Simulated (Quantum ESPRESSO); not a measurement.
**Worked example: self-consistent single point of BaO (Fm-3m, 2 atoms in the cell) in Quantum ESPRESSO**

Computed with PBE, PSlibrary PAW (PBE, semicore) pseudopotentials (plane waves; Quantum ESPRESSO).

Input:

```fortran
&CONTROL
 calculation = 'scf'
 prefix = 'bao'
 outdir = './work'
 pseudo_dir = './'
 tprnfor = .true.
 tstress = .true.
/
&SYSTEM
 ibrav = 2
 celldm(1) = 10.54614576
 nat = 2
 ntyp = 2
 ecutwfc = 55
 ecutrho = 330
 occupations = 'smearing'
 smearing = 'gaussian'
 degauss = 0.0036749
/
&ELECTRONS
 conv_thr = 1.0d-10
/
ATOMIC_SPECIES
Ba   137.3270  Ba.pbe-spn-kjpaw_psl.1.0.0.UPF
O     15.9990  O.pbe-n-kjpaw_psl.0.1.UPF
ATOMIC_POSITIONS {angstrom}
Ba    0.00000000    0.00000000    0.00000000
O    -2.79039000    2.79039000    2.79039000
K_POINTS {automatic}
5 5 5  0 0 0
```

Log, with long lists cut:

```
     file Ba.pbe-spn-kjpaw_psl.1.0.0.UPF: wavefunction(s)  5S 6S renormalized
     file O.pbe-n-kjpaw_psl.0.1.UPF: wavefunction(s)  2P renormalized
     G-vector sticks info
     --------------------
     sticks:   dense  smooth     PW     G-vecs:    dense   smooth      PW
     Sum        1261     847    253                29627    16265    2685

     bravais-lattice index     =            2
     lattice parameter (alat)  =      10.5461  a.u.
     unit-cell volume          =     293.2387 (a.u.)^3
     number of atoms/cell      =            2
     number of atomic types    =            2
     number of electrons       =        16.00
     number of Kohn-Sham states=           12
     kinetic-energy cutoff     =      55.0000  Ry
     charge density cutoff     =     330.0000  Ry
     scf convergence threshold =      1.0E-10
     mixing beta               =       0.7000
     number of iterations used =            8  plain     mixing
     Exchange-correlation= SLA  PW   PBX  PBC
                           (   1   4   3   4   0   0   0)

     crystal axes: (cart. coord. in units of alat)
               a(1) = (  -0.500000   0.000000   0.500000 )
               a(2) = (   0.000000   0.500000   0.500000 )
               a(3) = (  -0.500000   0.500000   0.000000 )

     reciprocal axes: (cart. coord. in units 2 pi/alat)
               b(1) = ( -1.000000 -1.000000  1.000000 )
               b(2) = (  1.000000  1.000000  1.000000 )
               b(3) = ( -1.000000  1.000000 -1.000000 )

     ./Ba.pbe-spn-kjpaw_psl.1.0.0.UPF
     Pseudo is Projector augmented-wave + core cor, Zval = 10.0
     Shape of augmentation charge: PSQ
     Using radial grid of 1251 points,  7 beta functions with:
     Q(r) pseudized with 0 coefficients

     ./O.pbe-n-kjpaw_psl.0.1.UPF
     Pseudo is Projector augmented-wave + core cor, Zval =  6.0
     Shape of augmentation charge: BESSEL
     Using radial grid of 1095 points,  4 beta functions with:
     Q(r) pseudized with 0 coefficients

     atomic species   valence    mass     pseudopotential
     Ba               10.00   137.32700     Ba( 1.00)
     O                 6.00    15.99900     O ( 1.00)

     48 Sym. Ops., with inversion, found

   Cartesian axes

     site n.     atom                  positions (alat units)
         1        Ba     tau(   1) = (   0.0000000   0.0000000   0.0000000  )
         2        O      tau(   2) = (  -0.5000000   0.5000000   0.5000000  )

     number of k points=    10  Gaussian smearing, width (Ry)=  0.0037
                       cart. coord. in units 2pi/alat
        k(    1) = (   0.0000000   0.0000000   0.0000000), wk =   0.0160000
        k(    2) = (  -0.2000000   0.2000000  -0.2000000), wk =   0.1280000
        k(    3) = (  -0.4000000   0.4000000  -0.4000000), wk =   0.1280000
   [... 7 lines left out ...]

     Dense  grid:    29627 G-vectors     FFT dimensions: (  45,  45,  45)

     Smooth grid:    16265 G-vectors     FFT dimensions: (  36,  36,  36)

     Initial potential from superposition of free atoms

     starting charge      15.9834, renormalised to      16.0000

     Self-consistent Calculation

     iteration #  1     ecut=    55.00 Ry     beta= 0.70
     Davidson diagonalization with overlap
     ethr =  1.00E-02,  avg # of iterations =  6.5

     total energy              =    -477.67030396 Ry
     estimated scf accuracy    <       0.72091835 Ry

     iteration #  2     ecut=    55.00 Ry     beta= 0.70
     Davidson diagonalization with overlap
     ethr =  4.51E-03,  avg # of iterations =  3.1

     total energy              =    -477.33341155 Ry
     estimated scf accuracy    <       4.05395714 Ry

     iteration #  3     ecut=    55.00 Ry     beta= 0.70
     Davidson diagonalization with overlap
     ethr =  4.51E-03,  avg # of iterations =  2.9

     total energy              =    -478.08013636 Ry
     estimated scf accuracy    <       0.04874180 Ry

   [... 21 blocks of this kind left out ...]

     iteration # 25     ecut=    55.00 Ry     beta= 0.70
     Davidson diagonalization with overlap
     ethr =  1.50E-11,  avg # of iterations =  4.0

     total energy              =    -478.06921514 Ry
     estimated scf accuracy    <          4.1E-10 Ry

     iteration # 26     ecut=    55.00 Ry     beta= 0.70
     Davidson diagonalization with overlap
     ethr =  2.59E-12,  avg # of iterations =  2.1

     End of self-consistent calculation

          k = 0.0000 0.0000 0.0000 (  1989 PWs)   bands (ev):

   -17.5581  -6.6102  -2.1073  -2.1073  -2.1073   8.0133   8.0133   8.0133
    11.8002  13.0532  13.0532  13.0532

          k =-0.2000 0.2000-0.2000 (  2012 PWs)   bands (ev):

   -17.4802  -6.8423  -2.1887  -2.1480  -2.1480   7.3354   7.6007   7.6007
    12.7535  13.3535  13.7344  13.7344

   [... 8 blocks of this kind left out ...]

     the Fermi energy is     8.7836 ev

!    total energy              =    -478.06921514 Ry
     estimated scf accuracy    <          4.0E-11 Ry
     smearing contrib. (-TS)   =      -0.00000000 Ry
     internal energy E=F+TS    =    -478.06921514 Ry

     The total energy is F=E-TS. E is the sum of the following terms:
     one-electron contribution =      -9.05505444 Ry
     hartree contribution      =      14.81236621 Ry
     xc contribution           =     -27.82383443 Ry
     ewald contribution        =     -71.52463141 Ry
     one-center paw contrib.   =    -384.47806107 Ry

     convergence has been achieved in  26 iterations

     Forces acting on atoms (cartesian axes, Ry/au):

     atom    1 type  1   force =     0.00000000    0.00000000   -0.00000000
     atom    2 type  2   force =    -0.00000000   -0.00000000    0.00000000

     Total force =     0.000000     Total SCF correction =     0.000000

          total   stress  (Ry/bohr**3)                   (kbar)     P=        3.86
   0.00002621   0.00000000   0.00000000            3.86        0.00        0.00
   0.00000000   0.00002621  -0.00000000            0.00        3.86       -0.00
   0.00000000  -0.00000000   0.00002621            0.00       -0.00        3.86

   JOB DONE.
```

The run converged in 26 iterations.

The starting cell comes from a database of computed structures (which also holds hypothetical and non-ambient phases and stackings), without a prior relaxation at this level.

Cost on one core of a shared machine: roughly 30 s.
